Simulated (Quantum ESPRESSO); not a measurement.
Worked example: self-consistent single point of Al (Fm-3m, 1 atom in the cell) in Quantum ESPRESSO

Method: PBE, PSlibrary PAW (PBE) pseudopotentials (plane waves; Quantum ESPRESSO).

The input file:

```fortran
&CONTROL
    calculation = 'scf'
    prefix = 'pwscf'
    outdir = './work'
    pseudo_dir = './'
    tprnfor = .true.
    tstress = .true.
/
&SYSTEM
    ibrav = 0
    nat = 1
    ntyp = 1
    ecutwfc = 35
    ecutrho = 210
    occupations = 'smearing'
    smearing = 'fermi-dirac'
    degauss = 0.0073499
/
&ELECTRONS
    conv_thr = 1.0d-8
/
ATOMIC_SPECIES
Al    26.9815  Al.pbe-n-kjpaw_psl.1.0.0.UPF
CELL_PARAMETERS {bohr}
   0.00000000     3.78460175     3.78460175
   3.78460175     0.00000000     3.78460175
   3.78460175     3.78460175     0.00000000
ATOMIC_POSITIONS {crystal}
Al    0.00000000    0.00000000    0.00000000
K_POINTS {automatic}
14 14 14  0 0 0
```

The program printed (abridged):

```
     file Al.pbe-n-kjpaw_psl.1.0.0.UPF: wavefunction(s)  3S 3P renormalized
     Message from routine setup:
     using ibrav=0 with symmetry is DISCOURAGED, use correct ibrav instead
     G-vector sticks info
     --------------------
     sticks:   dense  smooth     PW     G-vecs:    dense   smooth      PW
     Sum         421     283     91                 5601     3071     609

     bravais-lattice index     =            0
     lattice parameter (alat)  =       5.3522  a.u.
     unit-cell volume          =     108.4153 (a.u.)^3
     number of atoms/cell      =            1
     number of atomic types    =            1
     number of electrons       =         3.00
     number of Kohn-Sham states=            6
     kinetic-energy cutoff     =      35.0000  Ry
     charge density cutoff     =     210.0000  Ry
     scf convergence threshold =      1.0E-08
     mixing beta               =       0.7000
     number of iterations used =            8  plain     mixing
     Exchange-correlation= SLA  PW   PBX  PBC
                           (   1   4   3   4   0   0   0)

     crystal axes: (cart. coord. in units of alat)
               a(1) = (   0.000000   0.707107   0.707107 )
               a(2) = (   0.707107   0.000000   0.707107 )
               a(3) = (   0.707107   0.707107   0.000000 )

     reciprocal axes: (cart. coord. in units 2 pi/alat)
               b(1) = ( -0.707107  0.707107  0.707107 )
               b(2) = (  0.707107 -0.707107  0.707107 )
               b(3) = (  0.707107  0.707107 -0.707107 )

     ./Al.pbe-n-kjpaw_psl.1.0.0.UPF
     Pseudo is Projector augmented-wave + core cor, Zval =  3.0
     Shape of augmentation charge: PSQ
     Using radial grid of 1135 points,  6 beta functions with:
     Q(r) pseudized with 0 coefficients

     atomic species   valence    mass     pseudopotential
     Al                3.00    26.98150     Al( 1.00)

     48 Sym. Ops., with inversion, found

   Cartesian axes

     site n.     atom                  positions (alat units)
         1        Al     tau(   1) = (   0.0000000   0.0000000   0.0000000  )

     number of k points=   104  Fermi-Dirac smearing, width (Ry)=  0.0073

     Number of k-points >= 100: set verbosity='high' to print them.

     Dense  grid:     5601 G-vectors     FFT dimensions: (  25,  25,  25)

     Smooth grid:     3071 G-vectors     FFT dimensions: (  24,  24,  24)

     Initial potential from superposition of free atoms

     starting charge       2.9978, renormalised to       3.0000

     Self-consistent Calculation

     iteration #  1     ecut=    35.00 Ry     beta= 0.70
     Davidson diagonalization with overlap
     ethr =  1.00E-02,  avg # of iterations =  5.9

     Threshold (ethr) on eigenvalues was too large:
     Diagonalizing with lowered threshold

     Davidson diagonalization with overlap
     ethr =  1.85E-04,  avg # of iterations =  3.0

     total energy              =     -39.50263262 Ry
     estimated scf accuracy    <       0.00547606 Ry

     iteration #  2     ecut=    35.00 Ry     beta= 0.70
     Davidson diagonalization with overlap
     ethr =  1.83E-04,  avg # of iterations =  1.0

     total energy              =     -39.50258161 Ry
     estimated scf accuracy    <       0.00040542 Ry

     iteration #  3     ecut=    35.00 Ry     beta= 0.70
     Davidson diagonalization with overlap
     ethr =  1.35E-05,  avg # of iterations =  3.1

     total energy              =     -39.50258901 Ry
     estimated scf accuracy    <       0.00000047 Ry

     iteration #  4     ecut=    35.00 Ry     beta= 0.70
     Davidson diagonalization with overlap
     ethr =  1.56E-08,  avg # of iterations =  3.3

     End of self-consistent calculation

     Number of k-points >= 100: set verbosity='high' to print the bands.

     the Fermi energy is     8.1675 ev

!    total energy              =     -39.50258962 Ry
     estimated scf accuracy    <          3.0E-09 Ry
     smearing contrib. (-TS)   =      -0.00111345 Ry
     internal energy E=F+TS    =     -39.50147617 Ry

     The total energy is F=E-TS. E is the sum of the following terms:
     one-electron contribution =       3.23051474 Ry
     hartree contribution      =       0.00600248 Ry
     xc contribution           =      -2.60500179 Ry
     ewald contribution        =      -5.45153249 Ry
     one-center paw contrib.   =     -34.68145912 Ry

     convergence has been achieved in   4 iterations

     Forces acting on atoms (cartesian axes, Ry/au):

     atom    1 type  1   force =     0.00000000    0.00000000    0.00000000

     Total force =     0.000000     Total SCF correction =     0.000000

          total   stress  (Ry/bohr**3)                   (kbar)     P=       19.87
   0.00013506  -0.00000000   0.00000000           19.87       -0.00        0.00
   0.00000000   0.00013506  -0.00000000            0.00       19.87       -0.00
  -0.00000000   0.00000000   0.00013506           -0.00        0.00       19.87

   JOB DONE.
```

The run converged in 4 iterations.

The starting cell has typed, rounded lattice constants, without a prior relaxation at this level. Its lattice was rescaled by a random factor within 2.5 % of one.
